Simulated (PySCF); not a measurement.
Gas-phase reaction: 4 HCl + C2H4 = 2 CHCl2 + 6 H

Computed with PySCF and rigid-rotor harmonic-oscillator thermochemistry at 1 bar. † marks an energy on the PBE0/def2-TZVP geometry and frequencies; other levels use their own. 6-31G* has spherical d functions here. Open shells (unrestricted): CHCl2 (multiplicity 2), H (multiplicity 2); the rest are closed-shell singlets. B3LYP is the form with VWN-RPA correlation. CHCl2: computed as isolated molecules; such fragments, hydroxides, amides, oligomers or adducts are transient or little studied in the gas. The harmonic model lacks anharmonicity and excited electronic states, which grow with temperature; levels with a mode under 35 cm⁻¹ are left out.

ΔH° and ΔS° at 298 K: B3LYP/6-31G* 1732 kJ, 284 J/K; B3LYP/def2-TZVP† 1780 kJ, 286 J/K; M06-2X/def2-TZVP† 1750 kJ, 286 J/K; PBE0/def2-SVP† 1691 kJ, 286 J/K; PBE0/def2-TZVP 1691 kJ, 286 J/K; r2SCAN/def2-TZVP† 1703 kJ, 286 J/K.

Question: With the heat capacities included, give log10 K (1 bar) at 800, 1200, 1400, 1800, 2000 K from B3LYP/6-31G*, B3LYP/def2-TZVP†, M06-2X/def2-TZVP†, PBE0/def2-SVP†, PBE0/def2-TZVP, r2SCAN/def2-TZVP†.

Answer: 
```tsv
T (K)	B3LYP/6-31G*	B3LYP/def2-TZVP†	M06-2X/def2-TZVP†	PBE0/def2-SVP†	PBE0/def2-TZVP	r2SCAN/def2-TZVP†
800	-97.0	-100.0	-98.0	-94.1	-94.2	-94.9
1200	-58.3	-60.3	-59.0	-56.4	-56.4	-56.9
1400	-47.2	-48.9	-47.7	-45.5	-45.5	-46.0
1800	-32.2	-33.5	-32.6	-30.9	-30.9	-31.3
2000	-27.0	-28.1	-27.3	-25.8	-25.8	-26.1
```
